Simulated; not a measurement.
**Several settings converged on ZrO₂ (I4mm, 3 atoms in the cell)**

```
ZrO2
1.0
    0.00000     2.55773     2.55773
    2.55773     0.00000     2.55773
    2.55773     2.55773     0.00000
Zr O
1 2
Cartesian
  0.00000   0.00000   0.05000
  1.27886   1.27886   1.27886
  3.83659   3.83659   3.83659
```

Base method: PBE, PAW files (plane waves).

Base settings: basis.ecutwfc = 420 eV; kpoints.mp_grid.grid = 8 8 8; hamiltonian.xc = pbe; hamiltonian.pseudopotentials = {kind: paw} (the program's default PAW files); scf.occupations.method = fermi_dirac; scf.occupations.width = 0.01 eV.

The count of work is k-points × plane waves × bands × iterations; it is no time. 

**The cutoff for other potential files**

Level: DFT, PBE, plane waves, norm-conserving files (source: dft).

In this ladder: hamiltonian.pseudopotentials = {kind: nc, source: dft}.

The second cell is the first with its lattice scaled by 0.98.

The mesh stays at the base's, so the ladder's end is converged at best in this setting alone.

The first pressure column holds the program's estimate of the finite-basis (Pulay) stress, which hides part of the cutoff error; the other is without it.

Only quantities that move along the ladder and can be compared are tabulated.

```csv
basis.ecutwfc,free energy less the last step's (meV/atom),energy of the compressed cell less the first (meV/atom),pressure (GPa),pressure without the Pulay estimate (GPa),largest difference of a force vector from the last step's (eV/Å),count of work / last
560 eV,4005.29,35.78,2.54,-147.74,0.041,0.10
680 eV,1550.01,51.82,3.75,-85.22,0.012,0.11
870 eV,230.50,33.88,0.56,-22.01,0.003,0.18
1055 eV,17.10,32.68,0.20,-2.64,0.000,0.28
1240 eV,1.05,32.63,0.23,0.17,0.000,0.35
1490 eV,0.61,32.62,0.23,0.20,0.000,0.47
1860 eV,0.32,32.61,0.23,0.22,0.000,0.65
2480 eV,0.00,32.60,0.23,0.22,0.000,1.0
```

Coarsest basis.ecutwfc that holds the forces within 0.02 eV/Å of the last step, with all finer ones: 680 eV, at 0.11 of the last step's count of work; the step before is off by 0.041 eV/Å.

Coarsest basis.ecutwfc that holds the free energy within 2 meV/atom of the last step, with all finer ones: 1240 eV, at 0.35 of the last step's count of work; the step before is off by 17 meV/atom.

Coarsest basis.ecutwfc that holds the pressure within 1 GPa of the last step, with all finer ones: 870 eV, at 0.18 of the last step's count of work; the step before is off by 3.5 GPa.

The energy difference between the two cells stays within 1 meV/atom of the last step's from 1055 eV on, the total only from 1490 eV on: much of the error is common to both cells and cancels.

At the lowest cutoff the pressure without the Pulay estimate lies 148 GPa under the last step's, the usual sign of Pulay stress in an incomplete plane-wave basis.

**The relaxed cell against the cutoff**

On ZrO2 (Fm-3m, 3 atoms in the cell): atoms on their sites.

In this ladder: relax = cell and atoms.

The mesh stays at the base's, so the ladder's end is converged at best in this setting alone.

Only quantities that move along the ladder and can be compared are tabulated.

```csv
basis.ecutwfc,relaxed volume (Å³/atom),relaxation steps
210 eV,10.646,23
250 eV,11.061,11
295 eV,11.157,4
355 eV,11.150,3
420 eV,11.159,3
505 eV,11.158,3
630 eV,11.155,2
840 eV,11.155,2
```

Coarsest basis.ecutwfc that holds the relaxed volume within 0.022 Å³/atom of the last step, with all finer ones: 295 eV; the step before is off by 0.094 Å³/atom.

At the lowest cutoff the cell relaxes to a volume 4.6 % smaller than at the highest. The program relaxes on a stress corrected for the finite basis.

On the base run: the starting cell has typed, rounded lattice constants, without a prior relaxation at this level. Its lattice was rescaled by up to half a per cent. One atom was moved a little off its site on purpose.

Keys are those of the program.
